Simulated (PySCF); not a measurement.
CH₆AlAsO.

```xyz
10

Al     0.8297     0.5975    -0.0521
As    -1.1329    -0.8171     0.1457
H     -0.2588    -2.0662     0.1100
H     -1.3225    -0.8122    -1.3697
C      0.9614     2.0993    -1.2951
H      1.1848     1.7325    -2.3119
H      1.7491     2.8199    -1.0228
H      0.0061     2.6457    -1.3609
O      2.0716     0.2018     1.0535
H      2.9009     0.6688     1.1676
```

Geometry optimised at PBE0-D3(BJ)/def2-SVP. The structure was generated by enumeration; whether it is a known compound was not checked. The values are those of a single conformer.

Method: PBE/pcSseg-1 (PySCF). Non-relativistic, no solvent.

Computed absolute GIAO shielding of each atom: isotropic value and principal components (ppm):
```csv
atom,σ(iso),σ11,σ22,σ33,span
Al1,311.2,222.4,313.8,397.3,174.9
As2,1996.9,1822.1,2019.0,2149.6,327.4
H3,29.8,22.9,24.5,42.1,19.3
H4,30.3,23.3,25.2,42.3,19.0
C5,184.8,173.5,180.3,200.6,27.1
H6,31.4,27.7,29.1,37.6,9.9
H7,31.6,27.2,28.5,39.1,11.9
H8,31.4,27.3,29.7,37.1,9.8
O9,232.6,142.7,271.6,283.6,140.9
H10,28.0,21.9,22.3,39.9,18.0
```
